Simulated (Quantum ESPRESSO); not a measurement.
Ca$_{4}$SeS$_{3}$ (changed cell): field gradients at the nuclei

```yaml
crystal:
  lattice:
    - [5.77148, 0.00000, 0.00000]
    - [0.00000, 5.77148, 0.00000]
    - [0.00000, 0.00000, 5.77148]
  atoms:
    - { symbol: Ca, position: [0.00000, 0.00000, 0.00000] }
    - { symbol: Se, position: [0.50000, 0.00000, 0.00000] }
    - { symbol: Ca, position: [0.00000, 0.50000, 0.50000] }
    - { symbol: S, position: [0.50000, 0.50000, 0.50000] }
    - { symbol: Ca, position: [0.50000, 0.00000, 0.50000] }
    - { symbol: S, position: [0.00000, 0.00000, 0.50000] }
    - { symbol: Ca, position: [0.50000, 0.50000, 0.00000] }
    - { symbol: S, position: [0.00000, 0.50000, 0.00000] }
```
The cell was made here from a computed Materials Project entry: one of 4 S replaced by Se, cell and atoms relaxed (PBE without dispersion, pw.x of a modified build of Quantum ESPRESSO, symmetry kept). The parent is CaS in Fm-3m; whether this form has been observed was not checked. The swapped cell is a model, not a known phase. Stability against distortions was not tested.

Convention: |Vzz| is the largest principal value, η_Q = (Vxx − Vyy)/Vzz, |C_Q| = |eQVzz/h|. Cores are frozen. Ca had no test against all-electron runs.

Quadrupole moments taken as inputs (sizes, barn, from the tables of PySCF and pymatgen): ⁴³Ca 0.0408, ³³S 0.0678.

Task: What do the calculations give at each independent site (field gradients by PBE PAW (JTH datasets; density from pw.x of Quantum ESPRESSO, gradients reconstructed from it by a script), 20 Ha, k-mesh 4×4×4 through Γ)?

Result: 
| site | site symmetry | Vzz (10²¹ V/m²) | η_Q | ∣C_Q∣ (MHz) |
|---|---|---|---|---|
| Ca1 (atoms 1, 5, 7) | 4/mmm | -0.37 | 0.00 | 0.36 (⁴³Ca) |
| Se (atom 2) | m-3m | 0 | – | – |
| Ca2 (atom 3) | m-3m | 0 | – | 0 (⁴³Ca) |
| S (atoms 4, 6, 8) | 4/mmm | under 0.2 | – | under 0.32 (³³S) |
